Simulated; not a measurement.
**Si (diamond structure), cut as (100) films, 2x1 monofluoride, F-ended: gap against thickness**

Computed with PBE (plane waves to 420 eV, PAW).

Model cells with vacuum, atoms relaxed in the symmetry of the start, in-plane lattice held; no spin polarisation, no spin-orbit coupling. t is the distance of the outer layers as cut. 9 of 18 runs at hand, spread evenly through the series. Cells whose bonds changed on relaxing and films under three layers or without a resolved gap are not counted.

```
cell     t (Å)  Kohn-Sham gap (eV)   fit  residual
-------  -----  ------------------  ----  --------
Si12F8    2.74                1.55  1.57     -0.02
Si20F8    5.47                1.12  1.10      0.02
Si40F8   12.31                0.86  0.84      0.02
Si48F8   15.04                0.81  0.80      0.01
Si60F8   19.14                0.83  0.76      0.07
Si84F8   27.35                0.72  0.72      0.00
Si120F8  39.66                0.65  0.70     -0.05
Si144F8  47.86                0.64  0.68     -0.04
```

Least squares on these 8 rows with a + b/t gives a = 0.6306, b = 2.571; the standard error (residuals over rows less coefficients) is 0.040 eV. It is the least of the forms tried; the others: a + b/t^1.5, 0.075 eV; a + b/t^2, 0.101 eV.

### Question
One run of the series is withheld: Si28F8, t (Å) 8.20. What does the fit predict for it, and what does the run give?

### Answer
The fit gives 0.94 eV; the run gives 0.95 eV. The fit is low by 0.01 eV, a miss in the last digit.
